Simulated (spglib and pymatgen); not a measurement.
Space group R-3m, hexagonal axes (No. 166); a = b = 3.9837 Å, c = 35.6788 Å, α = β = 90.00°, γ = 120.00°

```json
[
 {"atom": "Sn", "site": "6c", "symmetry": "3m", "x": "0.0000", "y": "0.0000", "z": "0.2899"},
 {"atom": "Sn", "site": "6c", "symmetry": "3m", "x": "0.0000", "y": "0.0000", "z": "0.1334"},
 {"atom": "P", "site": "3a", "symmetry": "-3m", "x": "0.0000", "y": "0.0000", "z": "0.0000"},
 {"atom": "P", "site": "6c", "symmetry": "3m", "x": "0.0000", "y": "0.0000", "z": "0.4293"}
]
```

Q: Do the factor-group analysis of the Γ-point phonons.

A: Point group -3m, 7 atoms in the primitive cell, 21 modes. Γ = 3A1g + 3Eg + 4A2u + 4Eu. Acoustic: A2u + Eu. IR active: 3A2u + 3Eu. Raman active: 3A1g + 3Eg. Silent: none. (Labels as in phonopy's character tables, standard setting.)

Coordinates from mp-27410 of the Materials Project (computed, not measured). Analysis: spglib and pymatgen, 0.01 Å.
